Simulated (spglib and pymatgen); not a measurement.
Space group Fd-3m, origin choice 1 (No. 227); a = b = c = 11.0247 Å, α = β = γ = 90.00°

| atom | site | symmetry | x | y | z |
|---|---|---|---|---|---|
| Fe | 32e | .3m | 0.3314 | 0.3314 | 0.3314 |
| Fe | 16c | .-3m | 0.1250 | 0.1250 | 0.1250 |
| W | 48f | 2.mm | 0.0000 | 0.0000 | 0.3049 |
| C | 8b | -43m | 0.5000 | 0.5000 | 0.5000 |

Primitive lattice vectors (Å):
```
0.0000  5.5124  5.5124
5.5124  0.0000  5.5124
5.5124  5.5124  0.0000
```

Problem. Compute the reciprocal basis b1, b2, b3 (a_i·b_j = 2π δ_ij).

Solution. rows in 1/Å:
```
-0.5699   0.5699   0.5699
 0.5699  -0.5699   0.5699
 0.5699   0.5699  -0.5699
```

Zone volume 0.7405 Å⁻³.

Problem. How many irreducible k-points remain of a Γ-centred 6×6×6 mesh, with time reversal?

Solution. 16 of 216.

The structure is the DFT-relaxed one (GGA, GGA+U or r2SCAN) of Materials Project entry mp-624243. By spglib and pymatgen, symprec 0.01 Å.
